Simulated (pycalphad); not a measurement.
CALPHAD calculation (pycalphad, COST 507 light-alloy database (1999)), 1 atm. The data set is of 1999 and partly superseded. Amounts are mole fractions of atoms.

Task: Compare equilibrium and Scheil-Gulliver solidification of Al-1.99Zn-4.82Sn (at.%).

Result: Both start at the liquidus, 900 K. In full equilibrium the last liquid goes at 488 K (range 412 K), and at 475 K the alloy holds FCC_A1 + BCT_A5. With no diffusion in the solid (Scheil-Gulliver, steps of 2 K) the liquid lasts to an invariant point at 471 K (range 429 K), where the last 0.05 of it freezes; the solid then holds FCC_A1 0.94, BCT_A5 0.05, HCP_ZN 0.01.

```tsv
last step ahead of the change, T (K)	liquid left there	liquid composition there (at.%)	solids forming below it
900	1.00	2.0 Zn, 4.8 Sn	FCC_A1
483	0.06	15.4 Zn, 83.1 Sn	FCC_A1 + HCP_ZN
471	0.05	13.4 Zn, 85.4 Sn	BCT_A5 + FCC_A1 + HCP_ZN
```
Solids once formed stay as they are in this model, so peritectic reactions do not proceed; the changes are located to one step.

FCC_A1 is fcc; HCP_ZN is hcp (Zn); BCT_A5 is bct (Sn).
